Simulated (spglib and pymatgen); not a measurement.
Simulated powder pattern, Fe Kα, λ = 1.93735 Å (kinematic, ideal powder, no thermal factors, no anomalous dispersion; the 14 strongest lines at most, above 1 %, up to 2θ = 90°):

```tsv
2θ (°)	I/Imax (%)
12.02	17
16.38	100
23.71	42
24.18	48
27.08	31
28.16	19
34.12	40
38.68	16
43.73	21
47.25	12
51.16	18
53.77	16
58.61	13
61.51	13
```

Task: Which structure gives this pattern?
A) SbCl4F, I-4 (No. 82), a = b = 13.0819 Å, c = 7.9626 Å, α = β = γ = 90.00°
B) Ba7(ClF6)2, P-6 (No. 174), a = b = 10.6844 Å, c = 4.1829 Å, α = β = 90.00°, γ = 120.00°
C) BiClF8, P-1 (No. 2), a = 5.0875 Å, b = 5.6741 Å, c = 10.5142 Å, α = 90.98°, β = 94.95°, γ = 93.14°
D) CsSb2F7, C2/c (No. 15), a = 19.3019 Å, b = 6.7814 Å, c = 5.4538 Å, α = γ = 90.00°, β = 90.31°

Result: A, SbCl4F, I-4 (No. 82), a = b = 13.0819 Å, c = 7.9626 Å, α = β = γ = 90.00°

Other candidates: CsSb2F7, DFT-relaxed, Materials Project mp-556583; Ba7(ClF6)2, DFT-relaxed, Materials Project mp-23547; BiClF8, DFT-relaxed, Materials Project mp-28194.

Coordinates from mp-23412 of the Materials Project (computed, not measured). Worked out with spglib and pymatgen to 0.01 Å.
